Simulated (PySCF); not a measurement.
Gas-phase reaction: 2 SiBr2 + HCl + 3 SiH4 → 4 SiH3Br + SiHCl

Method: PySCF energies plus ideal-gas RRHO corrections (1 bar). † marks an energy on the PBE0/def2-TZVP geometry and frequencies; other levels use their own. MP2 and CCSD(T) freeze the core. 6-31G* has spherical d functions here. All species are closed-shell singlets. B3LYP is the form with VWN-RPA correlation. Br: all electrons, no relativistic terms. SiHCl: computed as isolated molecules; such fragments, hydroxides, amides, oligomers or adducts are transient or little studied in the gas. MP2 isn't extrapolated to the basis-set limit; its ΔH°(298 K) is -150.8 kJ in def2-SVP and -171.5 kJ in def2-TZVPP. CCSD(T) isn't extrapolated to the basis-set limit; its ΔH°(298 K) is -133.6 kJ in def2-SVP and -157.2 kJ in def2-TZVPP. The harmonic model lacks anharmonicity and excited electronic states, which grow with temperature; levels with a mode under 35 cm⁻¹ are left out.

ΔH° and ΔS° at 298 K: B3LYP/6-31G* -132 kJ, -111 J/K; BLYP/def2-TZVP† -104 kJ, -110 J/K; CCSD(T)/def2-SVP† -134 kJ, -110 J/K; CCSD(T)/def2-TZVPP† -157 kJ, -110 J/K; HF/def2-TZVP† -197 kJ, -110 J/K; MP2/def2-SVP† -151 kJ, -110 J/K.

Q: With the heat capacities included, give log10 K (1 bar) at 500, 600, 1000, 1200, 1400 K from B3LYP/6-31G*, BLYP/def2-TZVP†, CCSD(T)/def2-SVP†, CCSD(T)/def2-TZVPP†, HF/def2-TZVP†, MP2/def2-SVP†.

A: 
```csv
T (K),B3LYP/6-31G*,BLYP/def2-TZVP†,CCSD(T)/def2-SVP†,CCSD(T)/def2-TZVPP†,HF/def2-TZVP†,MP2/def2-SVP†
500,7.9,5.1,8.2,10.6,14.8,10.0
600,5.6,3.3,5.8,7.9,11.4,7.3
1000,1.1,-0.3,1.2,2.5,4.6,2.1
1200,0.0,-1.2,0.1,1.2,2.9,0.9
1400,-0.8,-1.8,-0.7,0.2,1.7,0.0
```
